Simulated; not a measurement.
Band structure of LaPRh (I4_1md, 6 atoms in the cell).

```xyz
6
Lattice="-2.0905 2.0905 7.2552 2.0905 -2.0905 7.2552 2.0905 2.0905 -7.2552" Properties=species:S:1:pos:R:3 pbc="T T T"
La     0.0000     2.0905     0.0702
La     0.0000     0.0000    10.9530
P      2.0905     0.0000     1.2283
P      0.0000     0.0000     4.8559
Rh     0.0000     2.0905     6.0613
Rh     0.0000     0.0000     2.4337
```

Level of theory: PBEsol, PAW files made with PBE (plane waves).

Settings: kpoints.mp_grid.grid = 6 6 6; hamiltonian.xc = pbesol; hamiltonian.pseudopotentials = {kind: paw} (an earlier, softer set of the program's PAW files); scf.occupations.method = fermi_dirac; scf.occupations.width = 0.1 eV; kpoints.band_path.npoints = 8.

The starting cell comes from a database of computed structures (which also holds hypothetical and non-ambient phases and stackings), without a prior relaxation at this level. Its lattice was rescaled by a random factor within 2.5 % of one. Spin polarisation is off.

Levels in eV from the Fermi level, bands 30 to 37:
```csv
point,30,31,32,33,34,35,36,37
Γ,-0.87,-0.87,0.38,0.38,0.45,0.64,0.86,2.25
X,-1.43,-1.29,-1.29,-0.53,-0.53,0.50,0.50,2.36
Y,-1.46,-1.26,-1.26,-0.53,-0.53,0.51,0.51,2.35
S,-1.30,-1.01,-0.94,-0.14,0.60,1.03,1.73,1.80
Z,-1.19,-1.06,-1.06,0.51,0.51,1.00,1.00,2.22
S1,-1.30,-1.01,-0.94,-0.14,0.60,1.03,1.73,1.80
N,-1.33,-0.95,-0.82,-0.26,0.88,0.91,1.48,1.86
P,-1.41,-1.28,-1.28,-0.53,-0.53,0.51,0.51,2.35
Y1,-1.46,-1.26,-1.26,-0.53,-0.53,0.51,0.51,2.35
```

Bands cross the Fermi level along this path, so the cell is metallic at this level.

Keys are those of the program.
